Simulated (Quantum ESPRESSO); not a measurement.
## Quadrupole interaction in Ca3SbP (changed cell)

```xyz
5
Lattice="5.3286 0.0000 0.0000 0.0000 5.3286 0.0000 0.0000 0.0000 5.4901" Properties=species:S:1:pos:R:3 pbc="T T T"
Ca     0.0000     2.6643     2.7450
Ca     2.6643     0.0000     2.7450
Ca     2.6643     2.6643     0.0000
Sb     0.0000     0.0000     0.0000
P      2.6643     2.6643     2.7450
```
The cell was made here from a computed Materials Project entry: strained by +2 % along the cube axis and by -1 % across it, atoms relaxed (PBE without dispersion, pw.x of a modified build of Quantum ESPRESSO, symmetry kept). The parent is Ca3SbP in Pm-3m; whether this form has been observed was not checked. Stability against distortions was not tested.

Computed: field gradients by a PBE PAW density (pw.x of Quantum ESPRESSO, JTH datasets) with the all-electron reconstruction of Petrilli and co-workers, 20 Ha, k-mesh 4×4×4 through Γ.

```tsv
site	site symmetry	Vzz (10²¹ V/m²)	η_Q	∣C_Q∣ (MHz)
Ca1 (atoms 1, 2)	mmm	-8.72	0.02	8.61 (⁴³Ca)
Ca2 (atom 3)	4/mmm	-7.01	0.00	6.92 (⁴³Ca)
Sb (atom 4)	4/mmm	2.49	0.00	32.7 (¹²¹Sb)
P (atom 5)	4/mmm	1.03	0.00	–
```

Quadrupole moments taken as inputs (sizes, barn, from the tables of PySCF and pymatgen): ⁴³Ca 0.0408, ¹²¹Sb 0.543.

Principal values are ordered |Vxx| ≤ |Vyy| ≤ |Vzz|, η = (Vxx − Vyy)/Vzz, and C_Q = eQVzz/h is given by its size. Cores are frozen. Ca, Sb, P had no test against all-electron runs. Spin–orbit coupling is left out, a limit on Sb. The structure is static (0 K, no zero-point motion).
